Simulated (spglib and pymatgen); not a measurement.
```cif
data_F12Li2Rh2Zn2
_chemical_formula_sum 'Li2 Zn2 Rh2 F12'
_space_group_name_H-M_alt 'P42nm'
_space_group_IT_number 102
_space_group_name_Hall 'P 4n -2n'
_cell_length_a 4.76251
_cell_length_b 4.76251
_cell_length_c 9.43747
_cell_angle_alpha 90.000
_cell_angle_beta 90.000
_cell_angle_gamma 90.000
loop_
_atom_site_label
_atom_site_type_symbol
_atom_site_symmetry_multiplicity
_atom_site_Wyckoff_symbol
_atom_site_fract_x
_atom_site_fract_y
_atom_site_fract_z
_atom_site_occupancy
Li1 Li 2 a 0.00000 0.00000 0.99934 1
Zn1 Zn 2 a 0.00000 0.00000 0.66908 1
Rh1 Rh 2 a 0.00000 0.00000 0.33247 1
F1 F 4 c 0.30654 0.30654 0.99650 1
F2 F 4 c 0.30608 0.30608 0.66889 1
F3 F 4 c 0.69985 0.69985 0.33417 1
```

Q: With the formal charges Li +1, Zn +2, Rh +3, F -1, give the electrostatic site potentials and the Ewald energy per formula unit.

A: Ewald energy -108.64 eV per LiZnRhF6 (-10482 kJ/mol). Potentials: Li (2a) -14.41 V, Zn (2a) -21.17 V, Rh (2a) -28.66 V, F (4c at 0.307, 0.307, 0.996) 12.15 V, F (4c at 0.306, 0.306, 0.669) 12.49 V, F (4c at 0.700, 0.700, 0.334) 12.64 V (zero of potential: the cell average). This is the point-charge term alone, without repulsion, polarisation or covalency.

Structure: Materials Project mp-1222336, relaxed with DFT. Analysis: spglib and pymatgen, 0.01 Å.
